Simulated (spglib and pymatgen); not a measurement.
# ZrIn3: a form to analyse

```cif
data_In12Zr4
_chemical_formula_sum 'Zr4 In12'
_space_group_name_H-M_alt 'I4/mmm'
_space_group_IT_number 139
_space_group_name_Hall '-I 4 2'
_cell_length_a 4.32621
_cell_length_b 4.32621
_cell_length_c 19.10668
_cell_angle_alpha 90.000
_cell_angle_beta 90.000
_cell_angle_gamma 90.000
loop_
_atom_site_label
_atom_site_type_symbol
_atom_site_symmetry_multiplicity
_atom_site_Wyckoff_symbol
_atom_site_fract_x
_atom_site_fract_y
_atom_site_fract_z
_atom_site_occupancy
Zr1 Zr 4 e 0.00000 0.00000 0.11898 1
In1 In 4 c 0.00000 0.50000 0.00000 1
In2 In 4 d 0.00000 0.50000 0.25000 1
In3 In 4 e 0.00000 0.00000 0.37613 1
```

Problem. Compute the powder pattern for Mo Kα radiation (λ = 0.71073 Å).

Solution. Simulated powder pattern, Mo Kα, λ = 0.71073 Å (kinematic, ideal powder, no thermal factors, no anomalous dispersion; the 30 strongest lines at most, above 1 %, up to 2θ = 45°):

```csv
2θ (°),I/Imax (%),hkl
15.86,100,(114)
17.11,20,(008)
18.91,31,(200)
25.61,26,(208)
26.87,11,(220)
29.15,17,(1 1 12)
31.35,28,(314)
32.03,13,(228)
34.63,2.4,(0 0 16)+(2 2 10)
38.36,3.5,(400)
39.74,5.8,(2 0 16)
40.06,12,(3 1 12)
41.75,5.3,(334)
42.29,5.0,(408)
43.10,4.7,(420)
44.36,4.0,(2 2 16)+(4 0 10)
```

Structure: Materials Project mp-1078602, relaxed with DFT. (spglib and pymatgen; tolerance 0.01 Å.)
